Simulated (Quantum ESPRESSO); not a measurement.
## Electric field gradients in K₃NaH₄ (changed cell)

```
K3NaH4
1.0
    5.55111     0.00000     0.00000
    0.00000     5.55111     0.00000
    0.00000     0.00000     5.46826
K Na H
3 1 4
Cartesian
  0.00000   0.00000   2.73413
  2.77555   0.00000   0.00000
  0.00000   2.77555   0.00000
  2.77555   2.77555   2.73413
  0.00000   0.00000   0.00000
  2.77555   2.77555   0.00000
  0.00000   2.77555   2.73413
  2.77555   0.00000   2.73413
```
The cell was made here from a computed Materials Project entry: strained by -1 % along the cube axis and by +0.5 % across it, atoms relaxed (PBE without dispersion, pw.x of a modified build of Quantum ESPRESSO, symmetry kept). The parent is K3NaH4 in Pm-3m; whether this form has been observed was not checked. Stability against distortions was not tested.

Computed: field gradients by the PAW reconstruction of the field gradient on a scalar-relativistic PBE ground state (Quantum ESPRESSO, JTH datasets), 30 Ha, k-mesh 4×4×4 through Γ.

| site | site symmetry | Vzz (10²¹ V/m²) | η_Q | ∣C_Q∣ (MHz) |
|---|---|---|---|---|
| K1 (atom 1) | 4/mmm | -0.29 | 0.00 | 0.41 (³⁹K) |
| K2 (atoms 2, 3) | mmm | -0.32 | 0.11 | 0.45 (³⁹K) |
| Na (atom 4) | 4/mmm | under 0.2 | – | under 0.49 (²³Na) |
| H1 (atom 5) | 4/mmm | under 0.2 | – | under 0.013 (²H) |
| H2 (atom 6) | 4/mmm | under 0.2 | – | under 0.013 (²H) |
| H3 (atoms 7, 8) | mmm | under 0.2 | – | under 0.013 (²H) |

Quadrupole moments taken as inputs (sizes, barn, from the tables of PySCF and pymatgen): ³⁹K 0.0585, ²³Na 0.104, ²H 0.00286.

Principal values are ordered |Vxx| ≤ |Vyy| ≤ |Vzz|, η = (Vxx − Vyy)/Vzz, and C_Q = eQVzz/h is given by its size. Cores are frozen. Against all-electron runs on small test molecules, this scheme's |Vzz| missed by +10 % on K. Static lattice: thermal averaging is not included.
